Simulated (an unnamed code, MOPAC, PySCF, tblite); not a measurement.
Potential energy surface of H₂Al, doublet: symmetric bend, bond length relaxed. Scanned: H-Al-H angle. Other coordinates (Al-H bond length) were minimised at B3LYP/def2-TZVP.

Levels of theory: GFN2-xTB, 300 K electronic temperature (tblite); PM6, unrestricted, heats of formation (MOPAC); UKS-B3LYP/6-31G* = unrestricted B3LYP/6-31G*, spherical d in PySCF; FCI/aug-cc-pVDZ = full CI/aug-cc-pVDZ, frozen core (unnamed code).

Energies relative to the lowest point of each profile, in kcal/mol; the last columns give the difference from FCI:

```json
[
 {"a / °": "172.27", "GFN2-xTB": "3.7", "PM6": "15.9", "UKS-B3LYP/6-31G*": "20.7", "FCI/aug-cc-pVDZ": "20.7", "GFN2-xTB − FCI/aug-cc-pVDZ": "-17.0", "PM6 − FCI/aug-cc-pVDZ": "-4.8", "UKS-B3LYP/6-31G* − FCI/aug-cc-pVDZ": "0.0"},
 {"a / °": "164.75", "GFN2-xTB": "3.2", "PM6": "13.2", "UKS-B3LYP/6-31G*": "17.1", "FCI/aug-cc-pVDZ": "16.5", "GFN2-xTB − FCI/aug-cc-pVDZ": "-13.4", "PM6 − FCI/aug-cc-pVDZ": "-3.4", "UKS-B3LYP/6-31G* − FCI/aug-cc-pVDZ": "0.6"},
 {"a / °": "156.61", "GFN2-xTB": "2.6", "PM6": "9.4", "UKS-B3LYP/6-31G*": "12.4", "FCI/aug-cc-pVDZ": "11.7", "GFN2-xTB − FCI/aug-cc-pVDZ": "-9.1", "PM6 − FCI/aug-cc-pVDZ": "-2.3", "UKS-B3LYP/6-31G* − FCI/aug-cc-pVDZ": "0.7"},
 {"a / °": "147.67", "GFN2-xTB": "2.0", "PM6": "5.3", "UKS-B3LYP/6-31G*": "7.7", "FCI/aug-cc-pVDZ": "7.0", "GFN2-xTB − FCI/aug-cc-pVDZ": "-5.0", "PM6 − FCI/aug-cc-pVDZ": "-1.8", "UKS-B3LYP/6-31G* − FCI/aug-cc-pVDZ": "0.6"},
 {"a / °": "138.36", "GFN2-xTB": "1.3", "PM6": "2.0", "UKS-B3LYP/6-31G*": "3.8", "FCI/aug-cc-pVDZ": "3.3", "GFN2-xTB − FCI/aug-cc-pVDZ": "-2.0", "PM6 − FCI/aug-cc-pVDZ": "-1.3", "UKS-B3LYP/6-31G* − FCI/aug-cc-pVDZ": "0.5"},
 {"a / °": "130.30", "GFN2-xTB": "0.7", "PM6": "0.4", "UKS-B3LYP/6-31G*": "1.5", "FCI/aug-cc-pVDZ": "1.2", "GFN2-xTB − FCI/aug-cc-pVDZ": "-0.5", "PM6 − FCI/aug-cc-pVDZ": "-0.8", "UKS-B3LYP/6-31G* − FCI/aug-cc-pVDZ": "0.3"},
 {"a / °": "125.91", "GFN2-xTB": "0.3", "PM6": "0.0", "UKS-B3LYP/6-31G*": "0.6", "FCI/aug-cc-pVDZ": "0.4", "GFN2-xTB − FCI/aug-cc-pVDZ": "-0.1", "PM6 − FCI/aug-cc-pVDZ": "-0.4", "UKS-B3LYP/6-31G* − FCI/aug-cc-pVDZ": "0.2"},
 {"a / °": "116.53", "GFN2-xTB": "0.0", "PM6": "0.7", "UKS-B3LYP/6-31G*": "0.0", "FCI/aug-cc-pVDZ": "0.0", "GFN2-xTB − FCI/aug-cc-pVDZ": "0.0", "PM6 − FCI/aug-cc-pVDZ": "0.7", "UKS-B3LYP/6-31G* − FCI/aug-cc-pVDZ": "0.0"},
 {"a / °": "107.21", "GFN2-xTB": "0.4", "PM6": "3.4", "UKS-B3LYP/6-31G*": "1.0", "FCI/aug-cc-pVDZ": "1.2", "GFN2-xTB − FCI/aug-cc-pVDZ": "-0.8", "PM6 − FCI/aug-cc-pVDZ": "2.2", "UKS-B3LYP/6-31G* − FCI/aug-cc-pVDZ": "-0.2"},
 {"a / °": "100.02", "GFN2-xTB": "1.6", "PM6": "7.0", "UKS-B3LYP/6-31G*": "3.1", "FCI/aug-cc-pVDZ": "3.4", "GFN2-xTB − FCI/aug-cc-pVDZ": "-1.8", "PM6 − FCI/aug-cc-pVDZ": "3.7", "UKS-B3LYP/6-31G* − FCI/aug-cc-pVDZ": "-0.3"},
 {"a / °": "91.06", "GFN2-xTB": "4.2", "PM6": "13.5", "UKS-B3LYP/6-31G*": "7.3", "FCI/aug-cc-pVDZ": "7.8", "GFN2-xTB − FCI/aug-cc-pVDZ": "-3.5", "PM6 − FCI/aug-cc-pVDZ": "5.7", "UKS-B3LYP/6-31G* − FCI/aug-cc-pVDZ": "-0.5"},
 {"a / °": "82.25", "GFN2-xTB": "8.8", "PM6": "21.9", "UKS-B3LYP/6-31G*": "13.5", "FCI/aug-cc-pVDZ": "14.1", "GFN2-xTB − FCI/aug-cc-pVDZ": "-5.3", "PM6 − FCI/aug-cc-pVDZ": "7.8", "UKS-B3LYP/6-31G* − FCI/aug-cc-pVDZ": "-0.6"},
 {"a / °": "77.82", "GFN2-xTB": "12.0", "PM6": "26.8", "UKS-B3LYP/6-31G*": "17.6", "FCI/aug-cc-pVDZ": "18.1", "GFN2-xTB − FCI/aug-cc-pVDZ": "-6.2", "PM6 − FCI/aug-cc-pVDZ": "8.7", "UKS-B3LYP/6-31G* − FCI/aug-cc-pVDZ": "-0.6"},
 {"a / °": "67.21", "GFN2-xTB": "23.3", "PM6": "40.5", "UKS-B3LYP/6-31G*": "30.0", "FCI/aug-cc-pVDZ": "30.2", "GFN2-xTB − FCI/aug-cc-pVDZ": "-6.9", "PM6 − FCI/aug-cc-pVDZ": "10.2", "UKS-B3LYP/6-31G* − FCI/aug-cc-pVDZ": "-0.2"},
 {"a / °": "60", "GFN2-xTB": "33.7", "PM6": "50.6", "UKS-B3LYP/6-31G*": "40.9", "FCI/aug-cc-pVDZ": "40.4", "GFN2-xTB − FCI/aug-cc-pVDZ": "-6.8", "PM6 − FCI/aug-cc-pVDZ": "10.1", "UKS-B3LYP/6-31G* − FCI/aug-cc-pVDZ": "0.5"}
]
```

GFN2-xTB is furthest from FCI/aug-cc-pVDZ at 172.27 (-17.0 kcal/mol, below); its mean absolute difference over the points is 5.2 kcal/mol.

PM6 is furthest from FCI/aug-cc-pVDZ at 67.21 (10.2 kcal/mol, above); its mean absolute difference over the points is 4.3 kcal/mol.

UKS-B3LYP/6-31G* is furthest from FCI/aug-cc-pVDZ at 156.61 (0.7 kcal/mol, above); its mean absolute difference over the points is 0.4 kcal/mol.

The scan ran from 180.0 to 60.0; beyond the range shown the relaxed coordinates jump or full CI changes its symmetry label.
